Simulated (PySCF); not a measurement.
Gas-phase reaction: 4 B(OH)3 + B2H6 = 6 H2O + 2 B3O3H3

Computed with PySCF and rigid-rotor harmonic-oscillator thermochemistry at 1 bar. † marks an energy on the PBE0/def2-TZVP geometry and frequencies. MP2 freezes the core. All species are closed-shell singlets. MP2 isn't extrapolated to the basis-set limit.

HF/def2-TZVP† gives ΔH°(298 K) = 159 kJ.

### Question
What do MP2/def2-TZVPP†, MP2/def2-SVP†, PBE0/def2-SVP† give?

### Answer
MP2/def2-TZVPP†: 216 kJ; MP2/def2-SVP†: 278 kJ; PBE0/def2-SVP†: 336 kJ. For scale, ΔH°(298 K) is 159 kJ at this level, 238 kJ at ωB97M-V/def2-TZVP†, and runs from 53 to 356 kJ over the 20 levels computed.
